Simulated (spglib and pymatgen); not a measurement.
Film: La2AsI2, P-3m1 (No. 164), a = b = 4.4176 Å, c = 11.1920 Å, α = β = 90.00°, γ = 120.00°.

Substrate: ZnO, P6₃mc (No. 186), a = b = 3.2373 Å, c = 5.2221 Å, α = β = 90.00°, γ = 120.00°; face (110).

Task: Find a small coincidence cell for low-index faces of La2AsI2 on ZnO (110), and its misfit.

Result: Several could match; the one computed here: lattice matching after Zur and McGill, cells up to 250 Å², about 3 % in length and 1 % in angle, strain as put on the film; geometry alone, chemistry at the interface ignored.

```json
[
 {"film face": "(001)", "film meshes": "12", "substrate meshes": "7", "area (Å²)": "205.0", "side 1 (Å)": "11.85", "side 2 (Å)": "17.61", "angle (°)": "79.0", "strain 1 (%)": "+1.4", "strain 2 (%)": "-0.3"},
 {"film face": "(100)", "film meshes": "none", "substrate meshes": "–", "area (Å²)": "–", "side 1 (Å)": "–", "side 2 (Å)": "–", "angle (°)": "–", "strain 1 (%)": "–", "strain 2 (%)": "–"},
 {"film face": "(110)", "film meshes": "2", "substrate meshes": "6", "area (Å²)": "175.7", "side 1 (Å)": "11.21", "side 2 (Å)": "15.67", "angle (°)": "90.0", "strain 1 (%)": "+0.2", "strain 2 (%)": "+2.4"},
 {"film face": "(012)", "film meshes": "none", "substrate meshes": "–", "area (Å²)": "–", "side 1 (Å)": "–", "side 2 (Å)": "–", "angle (°)": "–", "strain 1 (%)": "–", "strain 2 (%)": "–"}
]
```

ZnO: The structure is the DFT-relaxed one (GGA, GGA+U or r2SCAN) of Materials Project entry mp-2133.

Coordinates from mp-1206607 of the Materials Project (computed, not measured). Analysis: spglib and pymatgen, 0.01 Å.
